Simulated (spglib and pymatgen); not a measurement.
# LaSbO$_{4}$ structure problem

Given:

```
LaSbO4
1.0
    5.41057     0.00000     0.00000
    0.00000     5.08611     0.00000
   -4.49457     0.00000    12.86045
La Sb O
4 4 16
Direct
  0.34520   0.80332   0.33635
  0.65480   0.19668   0.66365
  0.65480   0.30332   0.16365
  0.34520   0.69668   0.83635
  0.08174   0.75150   0.06940
  0.91826   0.24850   0.93060
  0.91826   0.25150   0.43060
  0.08174   0.74850   0.56940
  0.24382   0.43605   0.02665
  0.75618   0.56395   0.97335
  0.75618   0.93605   0.47335
  0.24382   0.06395   0.52665
  0.00831   0.60247   0.18737
  0.99169   0.39753   0.81263
  0.99169   0.10247   0.31263
  0.00831   0.89753   0.68737
  0.86415   0.07198   0.05591
  0.13585   0.92802   0.94409
  0.13585   0.57198   0.44409
  0.86415   0.42802   0.55591
  0.41378   0.87618   0.16652
  0.58622   0.12382   0.83348
  0.58622   0.37618   0.33348
  0.41378   0.62382   0.66652
```

Question: What is the symmetry of this crystal? Give space group, standard cell and sites.

Answer: Monoclinic, point group 2/m, Pearson symbol mP24; the primitive cell holds 24 atoms. Sites, in one of the equivalent choices of origin:

Space group P2₁/c (No. 14); a = 5.411 Å, b = 5.086 Å, c = 13.623 Å, α = γ = 90.00°, β = 109.26°

| atom | site | symmetry | x | y | z |
|---|---|---|---|---|---|
| La | 4e | 1 | 0.6548 | 0.3033 | 0.1637 |
| Sb | 4e | 1 | 0.0817 | 0.7515 | 0.0694 |
| O | 4e | 1 | 0.2438 | 0.4361 | 0.0266 |
| O | 4e | 1 | 0.0083 | 0.6025 | 0.1874 |
| O | 4e | 1 | 0.8642 | 0.0720 | 0.0559 |
| O | 4e | 1 | 0.5862 | 0.3762 | 0.3335 |

Structure: Materials Project mp-1190427, relaxed with DFT. By spglib and pymatgen, symprec 0.01 Å.
